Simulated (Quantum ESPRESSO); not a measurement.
# A self-consistent single point of RuO2 (P4_2/mnm, 6 atoms in the cell) with Quantum ESPRESSO

Method: PBE, GBRV 1.5 ultrasoft (PBE) pseudopotentials (plane waves; Quantum ESPRESSO).

Input as run:

```fortran
&control
    calculation = 'scf'
    prefix = 'run'
    outdir = './tmp/'
    pseudo_dir = './'
    tprnfor = .true.
    tstress = .true.
/
&system
    ibrav = 0
    celldm(1) = 8.3300828327
    nat = 6
    ntyp = 2
    ecutwfc = 40
    ecutrho = 320
    occupations = 'smearing'
    smearing = 'mp'
    degauss = 0.0036749
/
&electrons
    conv_thr = 1.0e-11
    mixing_beta = 0.7
/
ATOMIC_SPECIES
Ru   101.0700  ru_pbe_v1.2.uspp.F.UPF
O     15.9990  o_pbe_v1.2.uspp.F.UPF
CELL_PARAMETERS alat
   1.0000000000     0.0000000000     0.0000000000
   0.0000000000     1.0000000000     0.0000000000
   0.0000000000     0.0000000000     0.6941083326
ATOMIC_POSITIONS crystal
Ru    0.5000000000    0.5000000000    0.5000000000
Ru    0.0000000000    0.0000000000    0.0000000000
O     0.8054400000    0.1945600000    0.5000000000
O     0.1945600000    0.8054400000    0.5000000000
O     0.3054400000    0.3054400000    0.0000000000
O     0.6945600000    0.6945600000    0.0000000000
K_POINTS automatic
9 9 13  0 0 0
```

The program printed (abridged):

```
     Message from routine setup:
     using ibrav=0 with symmetry is DISCOURAGED, use correct ibrav instead
     G-vector sticks info
     --------------------
     sticks:   dense  smooth     PW     G-vecs:    dense   smooth      PW
     Sum        1765     885    277                38749    13779    2353

     bravais-lattice index     =            0
     lattice parameter (alat)  =       8.3301  a.u.
     unit-cell volume          =     401.2132 (a.u.)^3
     number of atoms/cell      =            6
     number of atomic types    =            2
     number of electrons       =        56.00
     number of Kohn-Sham states=           34
     kinetic-energy cutoff     =      40.0000  Ry
     charge density cutoff     =     320.0000  Ry
     scf convergence threshold =      1.0E-11
     mixing beta               =       0.7000
     number of iterations used =            8  plain     mixing
     Exchange-correlation= SLA  PW   PBE  PBE
                           (   1   4   3   4   0   0   0)

     crystal axes: (cart. coord. in units of alat)
               a(1) = (   1.000000   0.000000   0.000000 )
               a(2) = (   0.000000   1.000000   0.000000 )
               a(3) = (   0.000000   0.000000   0.694108 )

     reciprocal axes: (cart. coord. in units 2 pi/alat)
               b(1) = (  1.000000  0.000000  0.000000 )
               b(2) = (  0.000000  1.000000  0.000000 )
               b(3) = (  0.000000  0.000000  1.440697 )

     ./ru_pbe_v1.2.uspp.F.UPF
     Pseudo is Ultrasoft + core correction, Zval = 16.0
     Using radial grid of  967 points,  6 beta functions with:
     Q(r) pseudized with  8 coefficients,  rinner =    1.300   1.300   1.300
                                                       1.300   1.300

     ./o_pbe_v1.2.uspp.F.UPF
     Pseudo is Ultrasoft + core correction, Zval =  6.0
     Using radial grid of  737 points,  5 beta functions with:
     Q(r) pseudized with  8 coefficients,  rinner =    0.900   0.900   0.900
                                                       0.900   0.900

     atomic species   valence    mass     pseudopotential
     Ru               16.00   101.07000     Ru( 1.00)
     O                 6.00    15.99900     O ( 1.00)

     16 Sym. Ops., with inversion, found ( 8 have fractional translation)

   Cartesian axes

     site n.     atom                  positions (alat units)
         1        Ru     tau(   1) = (   0.5000000   0.5000000   0.3470542  )
         2        Ru     tau(   2) = (   0.0000000   0.0000000   0.0000000  )
         3        O      tau(   3) = (   0.8054400   0.1945600   0.3470542  )
         4        O      tau(   4) = (   0.1945600   0.8054400   0.3470542  )
         5        O      tau(   5) = (   0.3054400   0.3054400   0.0000000  )
         6        O      tau(   6) = (   0.6945600   0.6945600   0.0000000  )

     number of k points=   105  Methfessel-Paxton smearing, width (Ry)=  0.0037

     Number of k-points >= 100: set verbosity='high' to print them.

     Dense  grid:    38749 G-vectors     FFT dimensions: (  48,  48,  36)

     Smooth grid:    13779 G-vectors     FFT dimensions: (  36,  36,  24)

     Initial potential from superposition of free atoms

     starting charge      54.0000, renormalised to      56.0000

     negative rho (up, down):  1.536E-01 0.000E+00

     Self-consistent Calculation

     iteration #  1     ecut=    40.00 Ry     beta= 0.70
     Davidson diagonalization with overlap
     ethr =  1.00E-02,  avg # of iterations =  2.0

     negative rho (up, down):  1.553E-01 0.000E+00

     total energy              =    -515.81033862 Ry
     estimated scf accuracy    <       3.11203781 Ry

     iteration #  2     ecut=    40.00 Ry     beta= 0.70
     Davidson diagonalization with overlap
     ethr =  5.56E-03,  avg # of iterations =  2.6

     negative rho (up, down):  1.552E-01 0.000E+00

     total energy              =    -514.79819526 Ry
     estimated scf accuracy    <      15.75114620 Ry

     iteration #  3     ecut=    40.00 Ry     beta= 0.70
     Davidson diagonalization with overlap
     ethr =  5.56E-03,  avg # of iterations =  2.0

     negative rho (up, down):  1.560E-01 0.000E+00

     total energy              =    -517.53728433 Ry
     estimated scf accuracy    <       0.15978083 Ry

   [... 7 blocks of this kind left out ...]

     iteration # 11     ecut=    40.00 Ry     beta= 0.70
     Davidson diagonalization with overlap
     ethr =  1.28E-12,  avg # of iterations =  2.0

     negative rho (up, down):  1.576E-01 0.000E+00

     total energy              =    -517.56360150 Ry
     estimated scf accuracy    <          2.8E-11 Ry

     iteration # 12     ecut=    40.00 Ry     beta= 0.70
     Davidson diagonalization with overlap
     ethr =  1.00E-13,  avg # of iterations =  1.2

     negative rho (up, down):  1.576E-01 0.000E+00

     End of self-consistent calculation

     Number of k-points >= 100: set verbosity='high' to print the bands.

     the Fermi energy is    14.2714 ev

!    total energy              =    -517.56360150 Ry
     estimated scf accuracy    <          3.3E-12 Ry
     smearing contrib. (-TS)   =       0.00000247 Ry
     internal energy E=F+TS    =    -517.56360397 Ry

     The total energy is F=E-TS. E is the sum of the following terms:
     one-electron contribution =    -154.56085856 Ry
     hartree contribution      =     111.67927063 Ry
     xc contribution           =     -81.05656602 Ry
     ewald contribution        =    -393.62545001 Ry

     convergence has been achieved in  12 iterations

     negative rho (up, down):  1.576E-01 0.000E+00

     Forces acting on atoms (cartesian axes, Ry/au):

     atom    1 type  1   force =     0.00000000    0.00000000    0.00000000
     atom    2 type  1   force =     0.00000000    0.00000000    0.00000000
     atom    3 type  2   force =     0.00024683   -0.00024683    0.00000000
     atom    4 type  2   force =    -0.00024683    0.00024683   -0.00000000
     atom    5 type  2   force =     0.00024683    0.00024683    0.00000000
     atom    6 type  2   force =    -0.00024683   -0.00024683    0.00000000

     Total force =     0.000698     Total SCF correction =     0.000000

     negative rho (up, down):  1.576E-01 0.000E+00
          total   stress  (Ry/bohr**3)                   (kbar)     P=      220.25
   0.00142334   0.00000000   0.00000000          209.38        0.00        0.00
   0.00000000   0.00142334   0.00000000            0.00      209.38        0.00
   0.00000000   0.00000000   0.00164492            0.00        0.00      241.98

   JOB DONE.
```

The run converged in 12 iterations.

The starting cell comes from a database of computed structures (which also holds hypothetical and non-ambient phases and stackings), without a prior relaxation at this level. Its lattice was rescaled by a random factor within 2.5 % of one. Spin polarisation is off. With a pressure of about 22 GPa the cell is away from its equilibrium volume at this level.

Cost on one core of a shared machine: roughly 2 min.
